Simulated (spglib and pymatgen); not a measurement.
**PrInRh in P-62m**

Space group P-62m (No. 189); a = b = 7.613 Å, c = 4.080 Å, α = β = 90.00°, γ = 120.00°

| atom | site | symmetry | x | y | z |
|---|---|---|---|---|---|
| Pr | 3g | m2m | 0.4110 | 0.4110 | 0.5000 |
| In | 3f | m2m | 0.0000 | 0.2486 | 0.0000 |
| Rh | 2c | -6.. | 0.3333 | 0.6667 | 0.0000 |
| Rh | 1b | -62m | 0.0000 | 0.0000 | 0.5000 |

Question: What layers does a cut along (001) meet, and what is the surface unit cell?

Answer: Surface mesh 7.613 Å × 7.613 Å, angle 120.0°, area 50.19 Å². The stacking repeats (up to a lateral shift) every 4.080 Å. Layers (atoms within 0.1 Å grouped), per mesh:

```csv
layer,height (Å),atoms,gap to next (Å)
1,0.00,In3 Rh2,2.04
2,2.04,Pr3 Rh,2.04
```

The structure is the DFT-relaxed one (GGA, GGA+U or r2SCAN) of Materials Project entry mp-20037. Worked out with spglib and pymatgen to 0.01 Å.
